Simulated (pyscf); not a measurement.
# H₃C–CH₂–GaH–OH (SMILES C[CH2][GaH][OH]), singlet

Gas-phase minimum from PySCF at ωB97X-D3(BJ)/def2-SVP, one conformer. 

```
C
H 1 1.1042
H 1 1.1043 2 105.17
C 1 1.5327 2 110.99 3 -120.07
H 4 1.1026 1 111.69 2 -61.77
H 4 1.1026 5 106.80 1 122.40
H 4 1.1029 5 107.18 6 114.61
Ga 1 1.9595 2 107.13 3 113.71
O 8 1.7924 1 114.85 2 -55.58
H 9 0.9628 8 115.43 1 -179.97
H 8 1.5714 9 116.96 10 0.01
```

Properties at ωB97X-D3(BJ)/def2-SVP:

- Harmonic wavenumbers, unscaled: 12, 121, 201, 264, 368, 478, 560, 644, 648, 713, 795, 945, 974, 1066, 1246, 1252, 1411, 1443, 1482, 1491, 1983, 3053, 3072, 3120, 3138, 3145, 3925 cm⁻¹
- Zero-point energy: 53.7 kcal/mol
- Rotational symmetry number: 1
- Entropy of this conformer at 298 K and 1 atm, rigid rotor and harmonic oscillator, modes under 100 cm⁻¹ raised to 100: 335.7 J/(mol K)
- Dipole moment: 1.03 D

Single-point totals, which compare only within one level:

```csv
level,total energy (hartree)
ωB97X-D3(BJ)/def2-TZVP,-2080.61647
PBE/def2-TZVP,-2080.09861
r²SCAN/def2-TZVP,-2080.48955
B3LYP-D3(BJ)/def2-TZVP,-2080.65958
PBE0-D3(BJ)/def2-TZVP,-2080.15926
M06-2X/def2-TZVP,-2080.51059
ωB97M-D3(BJ)/def2-TZVP,-2080.65148
```

The lowest mode is so soft that the shape along it may change with the basis. Soft torsions are taken as harmonic, which can shift the entropy by several J/(mol K). Elements up to Kr have no core potential and no relativistic terms here.
